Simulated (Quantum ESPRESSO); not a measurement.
**Habitual settings against a tight run: TiVS2 (P1, 8 atoms in the cell)**

Self-consistent single point.

```yaml
crystal:
  lattice:
    - [3.31811, 0.00000, 0.00000]
    - [0.00000, 5.84553, 0.00000]
    - [0.00000, 0.00000, 5.97442]
  atoms:
    - { symbol: Ti, position: [0.00344, 0.06345, 0.53131] }
    - { symbol: Ti, position: [0.01170, 0.94647, 0.99306] }
    - { symbol: V, position: [0.47727, 0.45307, 0.46713] }
    - { symbol: V, position: [0.50753, 0.54272, 0.98089] }
    - { symbol: S, position: [0.01009, 0.66385, 0.70348] }
    - { symbol: S, position: [0.98652, 0.33376, 0.22718] }
    - { symbol: S, position: [0.51581, 0.82782, 0.32047] }
    - { symbol: S, position: [0.48762, 0.16886, 0.77647] }
```

Method: PBEsol, GBRV 1.5 ultrasoft (PBESOL) pseudopotentials (plane waves; Quantum ESPRESSO 7.5).

Base settings: ecutwfc = 50 Ry; ecutrho = 400 Ry; occupations = smearing; smearing = cold; degauss = 0.0073499 Ry; potentials = {Ti: ti_pbesol_v1.4.uspp.F.UPF, V: v_pbesol_v1.4.uspp.F.UPF, S: s_pbesol_v1.4.uspp.F.UPF}; K_POINTS = automatic 6 3 3 0 0 0; conv_thr = 1e-09 Ry; mixing_beta = 0.7.

Tight run (finer mesh or higher cutoff; not a proven limit): ecutwfc: 50 Ry → 70 Ry; ecutrho: 400 Ry → 560 Ry; conv_thr: 1e-09 Ry → 7.3e-11 Ry; K_POINTS: automatic 6 3 3 0 0 0 → automatic 9 5 5 0 0 0. It gave Fermi level (on the code's own zero) 13.89 eV; pressure -4.62 GPa; largest force (vector length) 2.664 eV/Å.

Quick runs, as changes from the base:
- A: the base itself
- B: ecutwfc: 50 Ry → 35 Ry; ecutrho: 400 Ry → 280 Ry; K_POINTS: automatic 6 3 3 0 0 0 → automatic 4 4 4 0 0 0
- C: ecutwfc: 50 Ry → 30 Ry; ecutrho: 400 Ry → 240 Ry; smearing: cold → mp; degauss: 0.0073499 Ry → 0.036749 Ry; K_POINTS: automatic 6 3 3 0 0 0 → automatic 1 1 1 0 0 0
- D: ecutwfc: 50 Ry → 25 Ry; ecutrho: 400 Ry → 200 Ry; K_POINTS: automatic 6 3 3 0 0 0 → automatic 2 2 2 0 0 0
- E: ecutwfc: 50 Ry → 40 Ry; ecutrho: 400 Ry → 320 Ry; smearing: cold → mp; degauss: 0.0073499 Ry → 0.0147 Ry; conv_thr: 1e-09 Ry → 7.3e-06 Ry; K_POINTS: automatic 6 3 3 0 0 0 → automatic 2 2 2 0 0 0

Energies are extrapolated to zero smearing width, which holds to low order in the width alone (under cold and Methfessel-Paxton smearing the free energy itself is taken).

Dashes: pressure of E, not trusted under this conv_thr with d or f elements.

The count of work is k-points × plane waves × bands × iterations; it is no time. Core times come from one kind of shared machine and are given to one figure; runs under 30 s give none.

The starting cell comes from a database of computed structures (which also holds hypothetical and non-ambient phases and stackings), without a prior relaxation at this level. Its atoms were displaced at random from the sites of space group no. 26. Spin polarisation is off, so a magnetic state, if there is one, cannot be reached. In the base run, with a pressure of about -5 GPa the cell is away from its equilibrium volume at this level. In the base run, forces exceed 1 eV/Å. Without a gap this mesh is coarse (it stands for a supercell whose shortest vector is 18 Å).

| run | energy less tight (meV/atom) | pressure less tight (GPa) | largest miss in a force vector (eV/Å) | count of work / tight | core time / tight (rough) |
|---|---|---|---|---|---|
| A | 1.8 | 0.03 | 0.056 | 0.14 | 0.2 |
| B | 2.7 | -0.29 | 0.054 | 0.10 | 0.2 |
| C | 999.5 | 6.49 | 2.840 | 0.0029 | 0.05 |
| D | 318.1 | -21.07 | 1.059 | 0.014 | 0.04 |
| E | 25.4 | – | 0.873 | 0.028 | 0.09 |

Among the runs at the tight run's level, the energy misses run from 1.8 to 999.5 meV/atom.

Left out of this page: 1 run of the series outside the window shown, repeating another row's setting, or not comparable.
